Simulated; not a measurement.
Unnamed-code run on MoS2 (P3m1, 6 atoms in the cell): self-consistent single point.

Method: PBE (plane waves, PAW; the unnamed code).

The change in words: lattice scaled by 0.98; basis.ecutwfc: 30.9 Ry → 74.2 Ry. Reference geometry:
```yaml
crystal:
  lattice:
    - [1.57210, -2.72296, 0.00000]
    - [1.57210, 2.72296, 0.00000]
    - [0.00000, 0.00000, 12.23850]
  atoms:
    - { symbol: Mo, position: [0.33333, 0.66667, 0.25409] }
    - { symbol: Mo, position: [0.66667, 0.33333, 0.75000] }
    - { symbol: S, position: [0.33333, 0.66667, 0.87900] }
    - { symbol: S, position: [0.66667, 0.33333, 0.37900] }
    - { symbol: S, position: [0.66667, 0.33333, 0.12100] }
    - { symbol: S, position: [0.33333, 0.66667, 0.62100] }
```

Reference input (self-consistent single point, DFT, PBE, plane waves, default PAW files): basis.ecutwfc = 30.9 Ry; kpoints.mp_grid.grid = 9 9 2; hamiltonian.xc = pbe; hamiltonian.pseudopotentials = {kind: paw} (the program's default PAW files); scf.occupations.method = fermi_dirac; scf.occupations.width = 0.0007 Ry. This run's input differs from it in these lines:

Input for the unnamed code:
```diff
@@ -2,5 +2,5 @@
   lattice:
-    - [1.572100, -2.722957, 0.000000]
-    - [1.572100, 2.722957, 0.000000]
-    - [0.000000, 0.000000, 12.238500]
+    - [1.540658, -2.668498, 0.000000]
+    - [1.540658, 2.668498, 0.000000]
+    - [0.000000, 0.000000, 11.993730]
   atoms:
@@ -13,3 +13,3 @@
 basis:
-  ecutwfc: 30.9 Ry
+  ecutwfc: 74.2 Ry
 kpoints:
```

Log, with long lists cut:

```
SCF iter   1: F=—  HF=-13525.118443 eV  |F-HF|=—  |Δ(HF+E_count)|=         —  Δρ=6.21e-3  dr2=1.09e-2  ethr=1.77e-3  ⟨swp⟩=7.7  Hψ=3583  notcnv=0
all-band conjugate gradients solve this SCF's bands
preconditioner: auto → Resta (q_TF=auto, 2.452 Å⁻¹)
SCF iter   2: F=—  HF=-13525.124900 eV  |F-HF|=—  |Δ(HF+E_count)|=   6.46e-3  Δρ=3.53e-3  dr2=3.21e-3  ethr=2.10e-5  ⟨swp⟩=2.2  Hψ=1518  notcnv=0  defer=38
SCF iter   3: F=—  HF=-13525.129387 eV  |F-HF|=—  |Δ(HF+E_count)|=   4.49e-3  Δρ=2.76e-4  dr2=1.13e-4  ethr=6.16e-6  ⟨swp⟩=2.1  Hψ=1184  notcnv=0  defer=38
SCF iter   4: F=—  HF=-13525.129401 eV  |F-HF|=—  |Δ(HF+E_count)|=   1.40e-5  Δρ=1.00e-4  dr2=1.54e-5  ethr=2.18e-7  ⟨swp⟩=2.7  Hψ=1243  notcnv=0  defer=38
SCF iter   5: F=—  HF=-13525.129397 eV  |F-HF|=—  |Δ(HF+E_count)|=   3.81e-6  Δρ=1.72e-5  dr2=2.61e-7  ethr=2.96e-8  ⟨swp⟩=2.0  Hψ=1028  notcnv=0  defer=38
SCF iter   6: F=-13525.129398 eV  HF=-13525.129398 eV  |F-HF|=2.32e-9  |Δ(HF+E_count)|=   2.25e-7  Δρ=4.44e-6  dr2=3.25e-8  ethr=1.92e-10  ⟨swp⟩=9.2  Hψ=3340  notcnv=0
SCF 1 converged in 6 iterations: F = -13525.129398 eV  dr2 = 3.25e-8
Free energy (F): -13525.129398 eV
Internal energy: -13525.129398 eV  (E = F + TS)
E sigma→0 (E₀):  -13525.129398 eV
Fermi energy:    12.763248 eV
--- Forces (eV/Å), atoms counted from 1 ---
  atom   1  Mo    -0.00000000    -0.00000000    -1.72259221
  atom   2  Mo     0.00000000     0.00000000     0.01530040
  atom   3  S     -0.00000000    -0.00000000     0.85410944
  atom   4  S      0.00000000     0.00000000     1.75426390
  atom   5  S      0.00000000    -0.00000000    -0.04885400
  atom   6  S     -0.00000000    -0.00000000    -0.85224696
--- Stress (GPa, compression-positive) ---
       14.650664       0.000000       0.000000
        0.000000      14.650664       0.000000
        0.000000       0.000000      13.619485
  P = ⅓ Tr σ = 14.3069 GPa (143.069 kbar)
  The stress holds the Pulay correction. Without it, at fixed plane waves, as pw.x and ABINIT print it: P = 14.3066 GPa
```

The run converged in 6 iterations. Against the reference run the free energy rises by 53.8 meV/atom, the pressure goes from 3.28 to 14.31 GPa, the largest force goes from 1.495 to 1.754 eV/Å and the gap on the mesh goes from 0.895 to 0.842 eV.

The starting cell has typed, rounded lattice constants, without a prior relaxation at this level. Its lattice was rescaled by up to half a per cent. One atom was moved a little off its site on purpose. For this run, on top of that: lattice scaled by 0.98. Forces in this geometry exceed 1 eV/Å. The unnamed code's pressure includes its estimate of the finite-basis (Pulay) stress.
